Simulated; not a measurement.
A self-consistent single point of PbF2 (I4mm, 3 atoms in the cell) with the unnamed code

Level of theory: PBEsol, PAW files made with PBE (plane waves; the unnamed code).

This input was run:

Input for the unnamed code:
```yaml
crystal:
  lattice:
    - [0.00000000, 2.95515000, 2.95515000]
    - [2.95515000, 0.00000000, 2.95515000]
    - [2.95515000, 2.95515000, 0.00000000]
  atoms:
    - { symbol: Pb, position: [0.00846000, 0.00846000, -0.00846000] }
    - { symbol: F, position: [0.25000000, 0.25000000, 0.25000000] }
    - { symbol: F, position: [0.75000000, 0.75000000, 0.75000000] }
basis:
  ecutwfc: 420.0
kpoints:
  mp_grid: { grid: [7, 7, 7] }
hamiltonian:
  xc: pbesol
  pseudopotentials: { paw: { folder: ./paw }, kind: paw }
scf:
  occupations: { method: fermi_dirac, width: 0.02 }
output:
  forces: true
  eigenvalues: true
  stress: true
```

Log, with long lists cut:

```
WARN dft: RAYON_NUM_THREADS=1 ignored (pool sized by the plan → 1); use --threads N
Pseudopotentials: kind: paw
Pseudopotential: Pb, paw, valence charge 14
Pseudopotential: F, paw, valence charge 7
Crystal: 3 atoms, lattice volume = 51.614 Å³
Basis set: ecut = 420 eV, 965 PW (Γ), exchange–correlation on 60×60×60 points (8 copies of the dense FFT grid, shifted against one another)
Bands: 18, of which v1, the nominal top of the filled ones, is band 14 counted from 1 (13 counted from 0)
Symmetry: 8 space group operations
Space group: I4mm (ITA 107), of the structure as read, at distance tolerance 3.7e-5 Å
k-points: 40 of 343 (time reversal used)
PAW frozen core: Pb, regenerated for the run's functional, and the local potential with it
PAW frozen core: F, regenerated for the run's functional, and the local potential with it
Initial density: superposition of atomic densities (chi_scale 0.1, normalization cell, long waves kept (reshape's long-wave potential 0.01 eV rms))
Initial wavefunctions: pseudopotential atomic-orbital guess
Eigensolver: davidson
Functional: x = pbesol(κ = 0.804, μ = 0.12345679012345678), c = pbesol(β = 0.046)
SCF iter   1: F=—  HF=-13360.326939 eV  |F-HF|=—  |Δ(HF+E_count)|=         —  Δρ=8.60e-2  dr2=3.01e0  ethr=3.10e-3  ⟨swp⟩=6.5  Hψ=3903  notcnv=0
all-band conjugate gradients solve this SCF's bands
preconditioner: auto → none
SCF iter   2: F=—  HF=-13359.743383 eV  |F-HF|=—  |Δ(HF+E_count)|=   5.84e-1  Δρ=5.70e-2  dr2=1.23e0  ethr=3.10e-3  ⟨swp⟩=3.0  Hψ=1919  notcnv=0
SCF iter   3: F=—  HF=-13359.439026 eV  |F-HF|=—  |Δ(HF+E_count)|=   3.04e-1  Δρ=1.17e-2  dr2=4.56e-2  ethr=3.10e-3  ⟨swp⟩=2.3  Hψ=1510  notcnv=0
SCF iter   4: F=—  HF=-13359.463135 eV  |F-HF|=—  |Δ(HF+E_count)|=   2.41e-2  Δρ=3.63e-3  dr2=3.74e-3  ethr=1.63e-4  ⟨swp⟩=3.0  Hψ=1473  notcnv=0
SCF iter   5: F=—  HF=-13359.466890 eV  |F-HF|=—  |Δ(HF+E_count)|=   3.76e-3  Δρ=2.73e-4  dr2=2.67e-5  ethr=1.33e-5  ⟨swp⟩=3.0  Hψ=1200  notcnv=0
SCF iter   6: F=—  HF=-13359.466895 eV  |F-HF|=—  |Δ(HF+E_count)|=   5.19e-6  Δρ=7.25e-5  dr2=1.82e-6  ethr=9.55e-8  ⟨swp⟩=2.2  Hψ=1232  notcnv=0
SCF iter   7: F=—  HF=-13359.466896 eV  |F-HF|=—  |Δ(HF+E_count)|=   2.92e-7  Δρ=1.21e-5  dr2=1.14e-7  ethr=6.50e-9  ⟨swp⟩=2.0  Hψ=1210  notcnv=0
SCF iter   8: F=-13359.466896 eV  HF=-13359.466896 eV  |F-HF|=2.24e-9  |Δ(HF+E_count)|=   3.34e-8  Δρ=2.56e-6  dr2=2.92e-9  ethr=3.57e-10  ⟨swp⟩=5.6  Hψ=3380  notcnv=0
SCF 1 converged in 8 iterations: F = -13359.466896 eV  dr2 = 2.92e-9
SCF converged after 8 iterations
Free energy (F): -13359.466896 eV
Harris-Foulkes:  -13359.466896 eV  (|F-HF|=2.24e-9)
Internal energy: -13359.466896 eV  (E = F + TS)
E sigma→0 (E₀):  -13359.466896 eV
Fermi energy:    7.301431 eV
--- Per-component energies (eV) ---
  E_band       = -120.380481
  E_kinetic    = 684.489542
  E_local      = -2215.464767  (includes V_loc(G=0)·N_el)
  E_nonlocal   = 481.640089
  E_hartree    = 835.356494
  E_xc         = -357.555392
  E_vxc        = -335.544917  (∫ρ·V_xc dr)
  E_paw        = -10633.278453  (= ΣΔE_a)
  E_vpaw       = -406.212252  (= ΣTr[D̂ρ^β])
  E_aug_tail   = 0.001377  (compensation charges beyond the density's cutoff)
  E_ewald      = -2154.802841
  E_core_change = 0.147055  (= ΣΔE_core)
  E_smearing   = -0.000000  (= −TS)
  E_closure    = -0.000000  (closes the sum)
  Σ components = -13359.466896   (vs F -13359.466896, Δ=0.00e0)
--- Forces (eV/Å), atoms counted from 1 ---
  atom   1  Pb    -0.00000000     0.00000000    -0.06699199
  atom   2  F     -0.00000000     0.00000000     0.03348413
  atom   3  F     -0.00000000    -0.00000000     0.03348413
  max |Σ_I F_I| component: 2.37e-5 eV/Å
--- Stress (GPa, compression-positive) ---
       -0.399512       0.000000       0.000000
        0.000000      -0.399512       0.000000
        0.000000       0.000000      -0.376024
  P = ⅓ Tr σ = -0.3917 GPa (-3.917 kbar)
  The stress holds the Pulay correction. Without it, at fixed plane waves, as pw.x and ABINIT print it: P = -0.6889 GPa
--- Band table (eV; the first three rows and the last of 40) ---
  k-point 0: bands = ["-15.9376", "-15.2837", "-9.2619", "-9.2619", "-9.2589", "-9.1926", "-9.1914", "0.4142", "2.5679", "2.5679", "2.5775", "3.0820", "3.0820", "3.0833", "11.8031", "11.8172", "11.8172", "15.6432"]
  k-point 1: bands = ["-15.8966", "-15.3209", "-9.2534", "-9.2532", "-9.2151", "-9.1923", "-9.1913", "0.0689", "2.4121", "2.5251", "2.5349", "3.0490", "3.0499", "3.6056", "11.1523", "11.9790", "11.9866", "16.7784"]
  k-point 2: bands = ["-15.7928", "-15.4133", "-9.2418", "-9.2412", "-9.1839", "-9.1831", "-9.1200", "-0.5049", "2.1919", "2.4316", "2.4399", "2.9772", "2.9783", "4.4432", "10.3937", "12.3676", "12.3747", "18.0885"]
  k-point 39: bands = ["-15.6304", "-15.5415", "-9.2268", "-9.1717", "-9.1701", "-9.1504", "-9.0270", "-1.4077", "1.4665", "1.5319", "3.3051", "3.4611", "3.5176", "5.0131", "9.7659", "12.4188", "12.9839", "14.3089"]
```

The run converged in 8 iterations.

The starting cell has typed, rounded lattice constants, without a prior relaxation at this level. Its lattice was rescaled by up to half a per cent. One atom was moved a little off its site on purpose. Spin-orbit coupling is off. The unnamed code's pressure includes its estimate of the finite-basis (Pulay) stress.
